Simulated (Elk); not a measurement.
Sensitivity of a calculation on TaZn₃ (Pm-3m, 4 atoms in the cell) to its settings

Space group Pm-3m (No. 221); a = 3.8908 Å, b = 3.8908 Å, c = 3.8908 Å, α = 90.00°, β = 90.00°, γ = 90.00°

| atom | site | symmetry | x | y | z |
|---|---|---|---|---|---|
| Ta | 1a | m-3m | 0.0000 | 0.0000 | 0.0000 |
| Zn | 3c | 4/mm.m | 0.0000 | 0.5000 | 0.5000 |

Base run A: Elk 10.2.4 with LDA (PW92), all-electron FP-LAPW, Elk's shipped species files, APW+lo basis with extra local orbitals, self-consistent single point.

Its settings: rgkmax = 7.5; swidth = 0.00367493 Ha; ngridk = 5 5 5; tforce = true; gmaxvr = 18 1/bohr; lmaxapw = 10; lmaxo = 8; nxlo = 2; lorbcnd = true; lradstp = 2; nrmtscf = 2; lmaxi = 4; maxscl = 100.

The starting cell comes from a database of computed structures (which also holds hypothetical and non-ambient phases and stackings), without a prior relaxation at this level. Spin polarisation is off. Values depend on the basis (sphere radii, cutoffs, local orbitals), which need not be converged.

ΔF is the free energy per atom less that of run A. A dash stands where there is no value to compare (another energy zero or no entropy term, no result, no spin, no clean gap, or a mesh too coarse for one). Absolute energies have different zeros for different potentials, functionals, Hubbard and dispersion terms and are not compared across them.

Run A gave: k-points 10; basis size 665.

Runs:
- B: nempty: default → 0.75 per atom
- C: swidth: 0.00367493 Ha → 0.0110248 Ha; ngridk: 5 5 5 → 6 6 6
- D: lattice scaled by 1.015; rgkmax: 7.5 → 5.81
- E: rgkmax: 7.5 → 9.19
- F: nempty: default → 10 per atom
- G: reducek: default → 2
- H: autolinengy: default → true; dlefe: default → 0.1 Ha
- I: lmaxapw: 10 → 6; lmaxo: 8 → 6
- J: nxlo: 2 → default; lorbcnd: true → default

Q: What does run C change against A?

A: The free energy drops by 48.9 meV/atom.

Q: What does run H change against A?

A: The free energy goes up by 2.0 meV/atom.

```tsv
run	ΔF (meV/atom)	k-points	basis size
A	0.00	10	665
B	0.00	10	665
C	-48.9	20	666
D	–	10	561
E	-86.6	10	819
F	0.00	10	665
G	0.00	10	665
H	1.97	10	665
I	-86.8	10	537
J	6.6	10	273
```
